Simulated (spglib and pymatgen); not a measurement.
# SrMgH$_{4}$ in Cmc2₁

Space group Cmc2₁ (No. 36); a = 3.9579 Å, b = 13.4756 Å, c = 5.5762 Å, α = β = γ = 90.00°

```tsv
atom	site	symmetry	x	y	z
Sr	4a	m..	0.0000	0.1511	0.7454
Mg	4a	m..	0.0000	0.5850	0.2914
H	4a	m..	0.0000	0.6660	0.0147
H	4a	m..	0.0000	0.7005	0.4917
H	4a	m..	0.0000	0.0740	0.3224
H	4a	m..	0.0000	0.4614	0.1335
```

Task: Expand the sites to the full conventional cell.

Result: 24 atoms, in fractional coordinates:

```
atom       x       y       z
----  ------  ------  ------
Sr    0.0000  0.1511  0.7454
Sr    0.0000  0.8489  0.2454
Sr    0.5000  0.3489  0.2454
Sr    0.5000  0.6511  0.7454
Mg    0.0000  0.4150  0.7914
Mg    0.0000  0.5850  0.2914
Mg    0.5000  0.0850  0.2914
Mg    0.5000  0.9150  0.7914
H     0.0000  0.3340  0.5147
H     0.0000  0.6660  0.0147
H     0.5000  0.1660  0.0147
H     0.5000  0.8340  0.5147
H     0.0000  0.2995  0.9917
H     0.0000  0.7005  0.4917
H     0.5000  0.2005  0.4917
H     0.5000  0.7995  0.9917
H     0.0000  0.0740  0.3224
H     0.0000  0.9260  0.8224
H     0.5000  0.4260  0.8224
H     0.5000  0.5740  0.3224
H     0.0000  0.4614  0.1335
H     0.0000  0.5386  0.6335
H     0.5000  0.0386  0.6335
H     0.5000  0.9614  0.1335
```

Structure: Materials Project mp-643009, relaxed with DFT. Analysis: spglib and pymatgen, 0.01 Å.
